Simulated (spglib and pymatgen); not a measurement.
Simulated powder pattern, Cu Kα1, λ = 1.54056 Å (kinematic, ideal powder, no thermal factors, no anomalous dispersion; the 14 strongest lines at most, above 1 %, up to 2θ = 90°):

```json
[
 {"2θ (°)": "22.57", "I/Imax (%)": "46"},
 {"2θ (°)": "28.95", "I/Imax (%)": "73"},
 {"2θ (°)": "31.97", "I/Imax (%)": "21"},
 {"2θ (°)": "32.22", "I/Imax (%)": "59"},
 {"2θ (°)": "33.00", "I/Imax (%)": "80"},
 {"2θ (°)": "36.16", "I/Imax (%)": "89"},
 {"2θ (°)": "36.24", "I/Imax (%)": "100"},
 {"2θ (°)": "36.87", "I/Imax (%)": "42"},
 {"2θ (°)": "37.79", "I/Imax (%)": "62"},
 {"2θ (°)": "38.89", "I/Imax (%)": "27"},
 {"2θ (°)": "42.92", "I/Imax (%)": "25"},
 {"2θ (°)": "45.78", "I/Imax (%)": "47"},
 {"2θ (°)": "46.27", "I/Imax (%)": "31"},
 {"2θ (°)": "60.63", "I/Imax (%)": "26"}
]
```

Q: To which candidate does the pattern belong?
A) Sm5Ir3, P4/ncc, origin choice 1 (No. 130), a = b = 11.0768 Å, c = 6.4815 Å, α = β = γ = 90.00°
B) NiIr3, I4/mmm (No. 139), a = b = 3.7619 Å, c = 7.6028 Å, α = β = γ = 90.00°
C) Pm3Sm, Pm-3m (No. 221), a = b = c = 5.1577 Å, α = β = γ = 90.00°
D) Ir3Os, Pm-3m (No. 221), a = b = c = 3.8481 Å, α = β = γ = 90.00°

A: A, Sm5Ir3, P4/ncc, origin choice 1 (No. 130), a = b = 11.0768 Å, c = 6.4815 Å, α = β = γ = 90.00°

Other candidates: Pm3Sm, DFT-relaxed, Materials Project mp-1186530; Ir3Os, DFT-relaxed, Materials Project mp-1184761; NiIr3, DFT-relaxed, Materials Project mp-1186350.

The structure is the DFT-relaxed one (GGA, GGA+U or r2SCAN) of Materials Project entry mp-1199558. By spglib and pymatgen, symprec 0.01 Å.
